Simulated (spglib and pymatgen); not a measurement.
**Eu(SiNi)$_{2}$ in I4/mmm**

Space group I4/mmm (No. 139); a = 4.0115 Å, b = 4.0115 Å, c = 9.7245 Å, α = 90.00°, β = 90.00°, γ = 90.00°

| atom | site | symmetry | x | y | z |
|---|---|---|---|---|---|
| Eu | 2a | 4/mmm | 0.0000 | 0.0000 | 0.0000 |
| Si | 4e | 4mm | 0.0000 | 0.0000 | 0.3668 |
| Ni | 4d | -4m2 | 0.0000 | 0.5000 | 0.2500 |

Task: What layers does a cut along (001) meet, and what is the surface unit cell?

Result: Surface mesh 4.011 Å × 4.011 Å, angle 90.0°, area 16.09 Å². The stacking repeats (up to a lateral shift) every 4.862 Å. Layers (atoms within 0.1 Å grouped), per mesh:

```csv
layer,height (Å),atoms,gap to next (Å)
1,0.00,Si,1.14
2,1.14,Ni2,1.14
3,2.27,Si,1.30
4,3.57,Eu,1.30
```

Structure: Materials Project mp-4768, relaxed with DFT. By spglib and pymatgen, symprec 0.01 Å.
